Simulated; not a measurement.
A model phase of TiC is hexagonal.

Simulated powder pattern, Fe Kα, λ = 1.93735 Å (kinematic, ideal powder, no thermal factors, no anomalous dispersion; the 18 strongest lines at most, above 1 %, up to 2θ = 90°):

```tsv
2θ (°)	I/Imax (%)
42.06	26
43.16	100
61.84	99
79.15	27
```

**Question.** What lattice and cell parameters give these lines?

**Answer.** Centring P, a = 3.0409 Å, b = 3.0409 Å, c = 2.6996 Å, α = 90.00°, β = 90.00°, γ = 120.00°. Lines: 42.06° (0001), 43.16° (1 0 -1 0), 61.84° (1 0 -1 1), 79.15° (1 1 -2 0). The structure behind the pattern has space group P-6m2 (No. 187); the lines alone need not fix it.

The structure was relaxed: PBE, not spin-polarised, no dispersion term. This is a model phase: the elements were set into a structure type, and it need not exist. (spglib and pymatgen; tolerance 0.01 Å.)
